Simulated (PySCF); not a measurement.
Be(GeH3)2 (BeGe2H6), SMILES [Be]([GeH3])[GeH3].

Geometry optimised at PBE-D3(BJ)/def2-SVP. The structure was generated by enumeration; whether it is a known compound was not checked.

These are r2SCAN/def2-TZVPD in PySCF values and carry that method's errors.

Symmetry labels are those of the subgroup C2 that the program uses (full group D3).

Computed valence orbital energies around the gap with their symmetry:
```json
[
 {"orbital": "HOMO−7", "symmetry": "A", "energy (eV)": "-14.01"},
 {"orbital": "HOMO−6", "symmetry": "B", "energy (eV)": "-13.92"},
 {"orbital": "HOMO−5", "symmetry": "A", "energy (eV)": "-8.50"},
 {"orbital": "HOMO−4", "symmetry": "B", "energy (eV)": "-8.50"},
 {"orbital": "HOMO−3", "symmetry": "B", "energy (eV)": "-8.41"},
 {"orbital": "HOMO−2", "symmetry": "A", "energy (eV)": "-8.41"},
 {"orbital": "HOMO−1", "symmetry": "A", "energy (eV)": "-8.03"},
 {"orbital": "HOMO", "symmetry": "B", "energy (eV)": "-6.72"},
 {"orbital": "LUMO", "symmetry": "B", "energy (eV)": "-2.35"},
 {"orbital": "LUMO+1", "symmetry": "A", "energy (eV)": "-2.35"},
 {"orbital": "LUMO+2", "symmetry": "A", "energy (eV)": "-0.42"},
 {"orbital": "LUMO+3", "symmetry": "B", "energy (eV)": "0.62"}
]
```
